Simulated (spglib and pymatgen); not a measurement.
## Eu5Ga9: one structure

The cell below is in an arbitrary setting: basis, origin, orientation and order of atoms are not standard.

```
CELL_PARAMETERS angstrom
      0.00000    10.78144    25.61244
      2.29654     5.39072   -25.61244
      0.00000    10.78144     0.00000
ATOMIC_POSITIONS crystal
  Eu 0.40158 0.45025 0.73053
  Eu 0.11018 0.45025 0.82893
  Eu 0.48438 0.45025 0.94893
  Eu 0.90158 0.45025 0.53173
  Eu 0.69298 0.45025 0.21793
  Eu 0.61018 0.45025 0.01613
  Eu 0.77578 0.45025 0.85053
  Eu 0.98438 0.45025 0.14773
  Eu 0.27578 0.45025 0.66333
  Eu 0.19298 0.45025 0.46153
  Ga 0.19298 0.45025 0.16713
  Ga 0.81988 0.45025 0.09703
  Ga 0.69298 0.45025 0.51233
  Ga 0.35888 0.45025 0.06083
  Ga 0.85888 0.45025 0.28683
  Ga 0.89588 0.45025 0.83933
  Ga 0.39588 0.45025 0.43433
  Ga 0.52708 0.45025 0.61863
  Ga 0.31988 0.45025 0.32863
  Ga 0.49008 0.45025 0.24513
  Ga 0.56608 0.45025 0.35083
  Ga 0.99008 0.45025 0.84013
  Ga 0.10378 0.45025 0.13443
  Ga 0.78218 0.45025 0.54503
  Ga 0.02708 0.45025 0.39263
  Ga 0.28218 0.45025 0.95603
  Ga 0.60378 0.45025 0.72343
  Ga 0.06608 0.45025 0.58243
```

Task: Determine the space group and list the independent atoms.

Result: Orthorhombic, point group mmm, Pearson symbol oS56; the primitive cell holds 28 atoms. Sites, in one of the equivalent choices of origin:

Space group Cmcm (No. 63); a = 4.593 Å, b = 10.781 Å, c = 25.612 Å, α = β = γ = 90.00°

```
atom  site  symmetry       x       y       z
----  ----  --------  ------  ------  ------
Eu      8f       m..  0.0000  0.3494  0.0414
Eu      8f       m..  0.0000  0.1564  0.1672
Eu      4c       m2m  0.0000  0.1282  0.7500
Ga      8f       m..  0.0000  0.4555  0.1608
Ga      8f       m..  0.0000  0.0475  0.0471
Ga      8f       m..  0.0000  0.1342  0.6231
Ga      8f       m..  0.0000  0.6370  0.0841
Ga      4c       m2m  0.0000  0.5774  0.2500
```

Structure: Materials Project mp-1193741, relaxed with DFT. Worked out with spglib and pymatgen to 0.01 Å.
